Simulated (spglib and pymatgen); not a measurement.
```yaml
crystal:
  lattice:
    - [8.01039, 0.00000, 0.00000]
    - [-4.00519, 6.93720, 0.00000]
    - [0.00000, 0.00000, 8.27536]
  atoms:
    - { symbol: Mg, position: [0.00000, 0.00000, 0.49726] }
    - { symbol: Mg, position: [0.00000, 0.00000, 0.99726] }
    - { symbol: Mg, position: [0.66667, 0.33333, 0.11506] }
    - { symbol: Mg, position: [0.33333, 0.66667, 0.61506] }
    - { symbol: Mg, position: [0.33333, 0.66667, 0.11506] }
    - { symbol: Mg, position: [0.66667, 0.33333, 0.61506] }
    - { symbol: Mg, position: [0.37722, 0.00000, 0.39512] }
    - { symbol: Mg, position: [0.37722, 0.37722, 0.89512] }
    - { symbol: Mg, position: [0.00000, 0.37722, 0.39512] }
    - { symbol: Mg, position: [0.62278, 0.00000, 0.89512] }
    - { symbol: Mg, position: [0.62278, 0.62278, 0.39512] }
    - { symbol: Mg, position: [0.00000, 0.62278, 0.89512] }
    - { symbol: Mg, position: [0.71861, 0.00000, 0.23881] }
    - { symbol: Mg, position: [0.71861, 0.71861, 0.73881] }
    - { symbol: Mg, position: [0.00000, 0.71861, 0.23881] }
    - { symbol: Mg, position: [0.28139, 0.00000, 0.73881] }
    - { symbol: Mg, position: [0.28139, 0.28139, 0.23881] }
    - { symbol: Mg, position: [0.00000, 0.28139, 0.73881] }
    - { symbol: Pd, position: [0.67242, 0.00000, 0.56763] }
    - { symbol: Pd, position: [0.67242, 0.67242, 0.06763] }
    - { symbol: Pd, position: [0.00000, 0.67242, 0.56763] }
    - { symbol: Pd, position: [0.32758, 0.00000, 0.06763] }
    - { symbol: Pd, position: [0.32758, 0.32758, 0.56763] }
    - { symbol: Pd, position: [0.00000, 0.32758, 0.06763] }
```

Compute the reciprocal basis b1, b2, b3 (a_i·b_j = 2π δ_ij).

rows in 1/Å:
```
0.7844  0.4529  0.0000
0.0000  0.9057  0.0000
0.0000  0.0000  0.7593
```

Zone volume 0.5394 Å⁻³.

How many irreducible k-points remain of a Γ-centred 12×12×6 mesh, with time reversal?

76 of 864.

Give a standard band path and its points in this reciprocal basis.

This is not unique; one that fits is the path of Hinuma et al. (seekpath, lattice type hP2): Γ–M, M–K, K–Γ, Γ–A, A–L, L–H, H–A, L–M, H–K.

| point | k1 | k2 | k3 |
|---|---|---|---|
| Γ | 0.0000 | 0.0000 | 0.0000 |
| M | 0.5000 | 0.0000 | 0.0000 |
| K | 0.3333 | 0.3333 | 0.0000 |
| A | 0.0000 | 0.0000 | 0.5000 |
| L | 0.5000 | 0.0000 | 0.5000 |
| H | 0.3333 | 0.3333 | 0.5000 |

The structure is the DFT-relaxed one (GGA, GGA+U or r2SCAN) of Materials Project entry mp-18712. By spglib and pymatgen, symprec 0.01 Å.
